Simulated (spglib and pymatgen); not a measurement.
Space group Pm-3m (No. 221); a = 4.362 Å, b = 4.362 Å, c = 4.362 Å, α = 90.00°, β = 90.00°, γ = 90.00°

| atom | site | symmetry | x | y | z |
|---|---|---|---|---|---|
| Ba | 1b | m-3m | 0.5000 | 0.5000 | 0.5000 |
| Pb | 1a | m-3m | 0.0000 | 0.0000 | 0.0000 |
| O | 3d | 4/mm.m | 0.0000 | 0.0000 | 0.5000 |

Question: List all atoms of the conventional cell.

Answer: 5 atoms, in fractional coordinates:

```tsv
atom	x	y	z
Ba	0.5000	0.5000	0.5000
Pb	0.0000	0.0000	0.0000
O	0.0000	0.0000	0.5000
O	0.0000	0.5000	0.0000
O	0.5000	0.0000	0.0000
```

Coordinates from mp-21280 of the Materials Project (computed, not measured). Worked out with spglib and pymatgen to 0.01 Å.
